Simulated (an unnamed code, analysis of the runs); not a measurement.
## chain of 1 furan ring with nitrile ends, between Au (111) faces with adatoms

Where do the molecule's levels lie against the Fermi level, and what passes?

Calculated with the unnamed code; DFT PBE, plane waves, PAW; relaxation of a junction, electrodes held but for their tips, in the first sound run; inputs show where later runs differ.

Report form: the programs' logs are mostly left out.

### Step 1. The starting structure

The cell holds 58 atoms: 47 Au, 2 N, 6 C, 1 O and 2 H. Cell: a = 8.825 Å, b = 8.825 Å, c = 24.974 Å, α = 90.0°, β = 90.0°, γ = 60.0°. Electrodes: Au (111) 3x3 face with an adatom; the apex atoms were set 10.900 Å apart; the free molecule is N#Cc1ccc(C#N)o1. Regions: lower lead, 28 atoms (28 Au); bridge, 11 atoms (2 N, 6 C, 1 O and 2 H); upper lead, 19 atoms (19 Au). The structure is stacked along c, and the current runs across the ab planes.

### Step 2. Relaxing the junction

The bridge and the electrodes' tips relax, while 45 atoms stay at the lead's spacing, so that the ends still repeat as a lead.

Contents of input.yaml:

```yaml
crystal:
  lattice:
    - [8.8246926292, 0.0, 0.0]
    - [4.4123463146, 7.6424079975, 0.0]
    - [0.0, 0.0, 24.9743332574]
  atoms:
    - { symbol: Au, position: [0.833333333, 0.833333333, 0.0] }
    - { symbol: Au, position: [0.833333333, 0.166666667, 0.0] }
    - { symbol: Au, position: [0.833333333, 0.5, 0.0] }
    - { symbol: Au, position: [0.166666667, 0.833333333, 0.0] }
    - { symbol: Au, position: [0.166666667, 0.166666667, 0.0] }
    - { symbol: Au, position: [0.166666667, 0.5, 0.0] }
    - { symbol: Au, position: [0.5, 0.833333333, 0.0] }
    - { symbol: Au, position: [0.5, 0.166666667, 0.0] }
    - { symbol: Au, position: [0.5, 0.5, 0.0] }
    - { symbol: Au, position: [0.944444444, 0.944444444, 0.096169819] }
    - { symbol: Au, position: [0.944444444, 0.277777778, 0.096169819] }
    - { symbol: Au, position: [0.944444444, 0.611111111, 0.096169819] }
    - { symbol: Au, position: [0.277777778, 0.944444444, 0.096169819] }
    - { symbol: Au, position: [0.277777778, 0.277777778, 0.096169819] }
    - { symbol: Au, position: [0.277777778, 0.611111111, 0.096169819] }
    - { symbol: Au, position: [0.611111111, 0.944444444, 0.096169819] }
    - { symbol: Au, position: [0.611111111, 0.277777778, 0.096169819] }
    - { symbol: Au, position: [0.611111111, 0.611111111, 0.096169819] }
    - { symbol: Au, position: [0.055555556, 0.055555556, 0.192339639] }
    - { symbol: Au, position: [0.055555556, 0.388888889, 0.192339639] }
    - { symbol: Au, position: [0.055555556, 0.722222222, 0.192339639] }
    - { symbol: Au, position: [0.388888889, 0.055555556, 0.192339639] }
    - { symbol: Au, position: [0.388888889, 0.388888889, 0.192339639] }
    - { symbol: Au, position: [0.388888889, 0.722222222, 0.192339639] }
    - { symbol: Au, position: [0.722222222, 0.055555556, 0.192339639] }
    - { symbol: Au, position: [0.722222222, 0.388888889, 0.192339639] }
    - { symbol: Au, position: [0.722222222, 0.722222222, 0.192339639] }
    - { symbol: Au, position: [0.5, 0.5, 0.281777571] }
    - { symbol: "N", position: [0.603183755, 0.499996697, 0.362623734] }
    - { symbol: C, position: [0.657257344, 0.499994966, 0.404991278] }
    - { symbol: C, position: [0.726566299, 0.499993711, 0.456297815] }
    - { symbol: C, position: [0.876572144, 0.49999437, 0.471572217] }
    - { symbol: C, position: [0.876571911, 0.499994782, 0.52842776] }
    - { symbol: C, position: [0.726566151, 0.499993946, 0.543702166] }
    - { symbol: O, position: [0.634129682, 0.499992834, 0.499999986] }
    - { symbol: C, position: [0.657257156, 0.49999528, 0.595008706] }
    - { symbol: "N", position: [0.603183623, 0.499996903, 0.637376262] }
    - { symbol: H, position: [0.973764027, 0.499995336, 0.445144345] }
    - { symbol: H, position: [0.973763518, 0.499996242, 0.554855639] }
    - { symbol: Au, position: [0.5, 0.5, 0.718222429] }
    - { symbol: Au, position: [0.277777778, 0.277777778, 0.807660361] }
    - { symbol: Au, position: [0.277777778, 0.611111111, 0.807660361] }
    - { symbol: Au, position: [0.277777778, 0.944444444, 0.807660361] }
    - { symbol: Au, position: [0.611111111, 0.277777778, 0.807660361] }
    - { symbol: Au, position: [0.611111111, 0.611111111, 0.807660361] }
    - { symbol: Au, position: [0.611111111, 0.944444444, 0.807660361] }
    - { symbol: Au, position: [0.944444444, 0.277777778, 0.807660361] }
    - { symbol: Au, position: [0.944444444, 0.611111111, 0.807660361] }
    - { symbol: Au, position: [0.944444444, 0.944444444, 0.807660361] }
    - { symbol: Au, position: [0.388888889, 0.388888889, 0.903830181] }
    - { symbol: Au, position: [0.388888889, 0.722222222, 0.903830181] }
    - { symbol: Au, position: [0.388888889, 0.055555556, 0.903830181] }
    - { symbol: Au, position: [0.722222222, 0.388888889, 0.903830181] }
    - { symbol: Au, position: [0.722222222, 0.722222222, 0.903830181] }
    - { symbol: Au, position: [0.722222222, 0.055555556, 0.903830181] }
    - { symbol: Au, position: [0.055555556, 0.388888889, 0.903830181] }
    - { symbol: Au, position: [0.055555556, 0.722222222, 0.903830181] }
    - { symbol: Au, position: [0.055555556, 0.055555556, 0.903830181] }
kpoints:
  mp_grid: { grid: [2, 2, 1] }
scf:
  occupations: { method: fermi_dirac, width: 0.1 }
hamiltonian:
  xc: pbe
relax:
  constraints:
    - { sites: [0, 1, 2, 3, 4, 5, 6, 7, 8, 9, 10, 11, 12, 13, 14, 15, 16, 17, 18, 19, 20, 21, 22, 23, 24, 25, 26, 40, 41, 42, 43, 44, 45, 46, 47, 48, 49, 50, 51, 52, 53, 54, 55, 56, 57] }
  f_tol: 0.05
  max_steps: 35
```

On the command line:

```bash
dft run input.yaml --threads 16 --pin off --max-ram 61440MiB --backend cuda --events-out ev --progress --plain --runs-dir out --max-vram 78GiB
```

It took 9.9 s on 1 × NVIDIA GB200 with 16 threads of Arm Neoverse V2, shared host; peak memory 1.7 GiB.

This run has no spin polarisation although its electron count is odd.

The steps of the relaxation:

```
step  energy less that of the first step (eV)  largest force component (eV/Å)
   1                                   0.0000                          1.2412
   2                                  -0.1130                          0.6048
   3                                  -0.2119                          0.1551
   4                                  -0.2528                          0.1318
   5                                  -0.2629                          0.1409
   6                                  -0.2641                          0.0386
   7                                  -0.2641                          0.0380
```

Forces are held to the 2 operations that the run works with; a distortion that breaks them can't arise in this run.

The atoms that moved most (Å):

```
atom      dx      dy      dz  length
 O35  -0.748   0.000   0.000   0.748
 C34  -0.730   0.003   0.008   0.730
 C31  -0.730  -0.003  -0.008   0.730
 H38  -0.723   0.002   0.003   0.723
 H39  -0.723  -0.002  -0.003   0.723
 C32  -0.722   0.002   0.008   0.722
 C33  -0.722  -0.002  -0.008   0.722
 C30  -0.698  -0.002   0.004   0.698
```

This step gave:

| Quantity | Value |
| --- | --- |
| energy at zero smearing | -620878.4991 eV |

The largest force component on a free atom ends at 0.038 eV/Å, under the limit of 0.05. The apex atoms end 11.01 Å apart, and their nearest bridge atoms lie at 2.07 Å (Au–N) and 2.07 Å (Au–N).

### Step 3. Transmission

This step: DFT PBE, plane waves, PAW; transmission of a junction between electrodes (unnamed code).

The cell is now read as a scatterer between two semi-infinite leads, named by two sites one period apart. The scattering states in its self-consistent potential are matched to the leads' states at each energy. A mesh across the current samples the surface zone of the faces.

Contents of input.yaml:

```yaml
crystal:
  lattice:
    - [8.8246926292, 0.0, 0.0]
    - [4.4123463146, 7.6424079975, 0.0]
    - [0.0, 0.0, 24.9743332574]
  atoms:
    - { symbol: Au, position: [0.8333333335, 0.833333333, 0.0] }
    - { symbol: Au, position: [0.833333333, 0.166666667, 0.0] }
    - { symbol: Au, position: [0.833333333, 0.5, 0.0] }
    - { symbol: Au, position: [0.166666667, 0.833333333, 0.0] }
    - { symbol: Au, position: [0.1666666665, 0.166666667, 0.0] }
    - { symbol: Au, position: [0.166666667, 0.5, 0.0] }
    - { symbol: Au, position: [0.5, 0.833333333, 0.0] }
    - { symbol: Au, position: [0.5, 0.166666667, 0.0] }
    - { symbol: Au, position: [0.5, 0.5, 0.0] }
    - { symbol: Au, position: [0.9444444445, 0.944444444, 0.096169819] }
    - { symbol: Au, position: [0.944444444, 0.277777778, 0.096169819] }
    - { symbol: Au, position: [0.9444444445, 0.611111111, 0.096169819] }
    - { symbol: Au, position: [0.277777778, 0.944444444, 0.096169819] }
    - { symbol: Au, position: [0.277777778, 0.277777778, 0.096169819] }
    - { symbol: Au, position: [0.277777778, 0.611111111, 0.096169819] }
    - { symbol: Au, position: [0.6111111115, 0.944444444, 0.096169819] }
    - { symbol: Au, position: [0.611111111, 0.277777778, 0.096169819] }
    - { symbol: Au, position: [0.611111111, 0.611111111, 0.096169819] }
    - { symbol: Au, position: [0.0555555555, 0.055555556, 0.192339639] }
    - { symbol: Au, position: [0.0555555555, 0.388888889, 0.192339639] }
    - { symbol: Au, position: [0.055555556, 0.722222222, 0.192339639] }
    - { symbol: Au, position: [0.3888888885, 0.055555556, 0.192339639] }
    - { symbol: Au, position: [0.388888889, 0.388888889, 0.192339639] }
    - { symbol: Au, position: [0.388888889, 0.722222222, 0.192339639] }
    - { symbol: Au, position: [0.722222222, 0.055555556, 0.192339639] }
    - { symbol: Au, position: [0.722222222, 0.388888889, 0.192339639] }
    - { symbol: Au, position: [0.722222222, 0.722222222, 0.192339639] }
    - { symbol: Au, position: [0.4955082358, 0.5016201059, 0.2795654419] }
    - { symbol: "N", position: [0.5291097303, 0.4998152781, 0.3615836956] }
    - { symbol: C, position: [0.5783394725, 0.4996712565, 0.4051449261] }
    - { symbol: C, position: [0.6440034009, 0.4996629743, 0.4559952386] }
    - { symbol: C, position: [0.7946034624, 0.5002098508, 0.4718850704] }
    - { symbol: C, position: [0.7948133131, 0.4997901492, 0.5281149296] }
    - { symbol: C, position: [0.6436663752, 0.5003370257, 0.5440047614] }
    - { symbol: O, position: [0.5493578554, 0.5, 0.5] }
    - { symbol: C, position: [0.578010729, 0.5003287435, 0.5948550739] }
    - { symbol: "N", position: [0.5289250085, 0.5001847219, 0.6384163044] }
    - { symbol: H, position: [0.8916413749, 0.5003146223, 0.4452705197] }
    - { symbol: H, position: [0.8919559972, 0.4996853777, 0.5547294803] }
    - { symbol: Au, position: [0.4971283417, 0.4983798941, 0.7204345581] }
    - { symbol: Au, position: [0.277777778, 0.277777778, 0.807660361] }
    - { symbol: Au, position: [0.277777778, 0.611111111, 0.807660361] }
    - { symbol: Au, position: [0.277777778, 0.944444444, 0.807660361] }
    - { symbol: Au, position: [0.611111111, 0.277777778, 0.807660361] }
    - { symbol: Au, position: [0.611111111, 0.611111111, 0.807660361] }
    - { symbol: Au, position: [0.6111111115, 0.944444444, 0.807660361] }
    - { symbol: Au, position: [0.944444444, 0.277777778, 0.807660361] }
    - { symbol: Au, position: [0.9444444445, 0.611111111, 0.807660361] }
    - { symbol: Au, position: [0.9444444445, 0.944444444, 0.807660361] }
    - { symbol: Au, position: [0.388888889, 0.388888889, 0.903830181] }
    - { symbol: Au, position: [0.388888889, 0.722222222, 0.903830181] }
    - { symbol: Au, position: [0.3888888885, 0.055555556, 0.903830181] }
    - { symbol: Au, position: [0.722222222, 0.388888889, 0.903830181] }
    - { symbol: Au, position: [0.722222222, 0.722222222, 0.903830181] }
    - { symbol: Au, position: [0.722222222, 0.055555556, 0.903830181] }
    - { symbol: Au, position: [0.0555555555, 0.388888889, 0.903830181] }
    - { symbol: Au, position: [0.055555556, 0.722222222, 0.903830181] }
    - { symbol: Au, position: [0.0555555555, 0.055555556, 0.903830181] }
kpoints:
  mp_grid: { grid: [4, 4, 1] }
scf:
  occupations: { method: fermi_dirac, width: 0.1 }
hamiltonian:
  xc: pbe
output:
  transmission: { leads: [[49, 8]], e_range: [-2.0, 2.0], de: 0.05, kmesh: [4, 4] }
  dos: { projected: true, e_range: [-5, 4] }
  write_potential: true
  write_density: true
  volumetric_format: npy
  elf: true
```

Wall time 2.4 min (1 × NVIDIA GB200 with 16 threads); peak memory 23 GiB; 15 min of CPU time.

This step gave:

```
energy at zero smearing                                      : -620880.4615 eV
transmission at the energy nearest the Fermi level, one spin : 0.04137
step of the lead's Hamiltonian                               : 37.8 meV
channels of the bulk lead, one spin, mean over the mesh      : 7.438
```

Table of transmission, one spin by energy, zero at the Fermi level:

energy (eV), log10 transmission, one spin and a bar from the least value:
```
    -2.00       -0.9 ###################
    -1.90       -0.8 ####################
    -1.85       -0.6 #####################
    -1.80       -0.8 ###################
    -1.70       -1.3 ##############
    -1.55       -2.4 ###
    -1.45       -2.5 ##
    -1.35       -2.6 #
    -1.25       -2.6 
    -1.15       -2.7 
    -1.05       -2.7 
    -0.90       -2.7 
    -0.80       -2.6 
    -0.70       -2.6 #
    -0.60       -2.5 ##
    -0.50       -2.4 ###
    -0.40       -2.3 ####
    -0.25       -2.0 #######
    -0.15       -1.8 #########
    -0.05       -1.5 ############
     0.00       -1.4 #############
     0.05       -1.2 ################
     0.15       -0.5 ######################
     0.25       -0.1 ###########################
     0.40       -1.0 #################
     0.50       -1.3 ##############
     0.60       -1.5 ############
     0.70       -1.6 ###########
     0.80       -1.6 ###########
     0.90       -1.6 ###########
     1.05       -1.4 #############
     1.15       -1.1 ################
     1.25       -0.7 ####################
     1.35       -0.4 ########################
     1.45        0.0 ###########################
     1.55       -0.1 ##########################
     1.70       -0.2 #########################
     1.80       -0.3 #########################
     1.90       -0.1 ###########################
     2.00        0.2 ##############################
```

Table of open channels of the lead, one spin by energy, zero at the Fermi level:

```
energy (eV)  open channels of the lead, one spin
     -2.000                                 15.9
     -1.800                                 10.9
     -1.600                                 7.19
     -1.400                                 4.94
     -1.200                                 5.69
     -1.000                                 5.69
     -0.800                                 5.69
     -0.600                                 5.81
     -0.400                                 5.81
     -0.200                                 7.69
      0.000                                 7.44
      0.200                                 7.69
      0.400                                 7.31
      0.600                                 7.31
      0.800                                 7.31
      1.000                                 7.31
      1.200                                 8.06
      1.400                                 7.88
      1.600                                 7.88
      1.800                                  7.5
      2.000                                  7.5
```

Planar mean of the electrostatic potential energy, less the Fermi level against z:

z (Å), planar mean of the electrostatic potential energy, less the Fermi level (eV) and a bar from the least value:
```
        0      -16.2 
        1        0.0 ########################
        2      -12.5 #####
        3       -8.2 ############
        4       -3.1 ###################
        5      -15.1 ##
        6        2.5 ############################
        7        2.5 ############################
        8        4.1 ##############################
        9        2.9 ############################
       10        2.4 ############################
       11        2.1 ###########################
       12        1.5 ##########################
       13        1.5 ##########################
       14        2.2 ###########################
       15        2.4 ############################
       16        3.0 ############################
       17        4.0 ##############################
       18        2.5 ############################
       19        2.4 ############################
       20      -15.2 #
       21       -2.8 ####################
       22       -8.7 ###########
       23      -11.7 #######
       24       -0.2 ########################
```

The transmission at the computed energy nearest the Fermi level is 0.0414. The value hangs on where a semilocal functional puts the molecule's levels, which is known only roughly. The lead's Hamiltonian steps by 37.8 meV, which the program calls too much for a lead.

### Step 4. Conductance and thermopower from T(E)

This step: Landauer integrals over the computed T(E), interpolated linearly between its energies (analysis of the runs above).

Conductance and thermopower are moments of T(E) over the thermal window.

Numbers from this step:

```yaml
conductance_at_300_k_interpolated_from_t_e: 0.05110 G₀
```

(Continued in part 2 of 2.)

[Logs are printed without paths, hosts, clocks, repeated set-up lines and the standing remarks that a program may print on its own settings, such as how far it seeks lower states.]

[Hosts, paths, dates, database ids (printed as entryN), source tags and the programs' standing remarks are cut or masked in the printed files.]
